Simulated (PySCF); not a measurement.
Gas-phase reaction: c-Si3H6 + 3 Cl ⇌ 3 SiH2Cl

Method: PySCF energies (xtb for GFN2) plus ideal-gas RRHO corrections (1 bar). † marks an energy on the PBE0/def2-TZVP geometry and frequencies; other levels use their own. MP2 and CCSD(T) freeze the core. 6-31G* has spherical d functions here. Open shells (unrestricted): Cl (multiplicity 2), SiH2Cl (multiplicity 2); the rest are closed-shell singlets. GFN2 has no spin-polarisation term. Spin-orbit splitting is ignored; it lowers the true energy and changes the entropy of Cl. c-Si3H6, SiH2Cl: computed as isolated molecules; such fragments, hydroxides, amides, oligomers or adducts are transient or little studied in the gas. MP2 isn't extrapolated to the basis-set limit. CCSD(T) isn't extrapolated to the basis-set limit.

```
level              ΔH°(298 K), kJ
-----------------  --------------
CCSD(T)/def2-SVP†             [?]
GFN2-xTB                     -678
HF/6-31G*                    -431
HF/def2-TZVP†                -482
M06-2X/def2-TZVP†            -585
MP2/def2-TZVPP†               [?]
PBE/def2-TZVP†               -566
PBE0/def2-QZVP†               [?]
PBE0/def2-TZVP               -553
LDA/def2-TZVP†                [?]
```

Task: Complete the blanks.

Result: 
- CCSD(T)/def2-SVP†, ΔH°(298 K), kJ: -463
- MP2/def2-TZVPP†, ΔH°(298 K), kJ: -578
- PBE0/def2-QZVP†, ΔH°(298 K), kJ: -557
- LDA/def2-TZVP†, ΔH°(298 K), kJ: -626
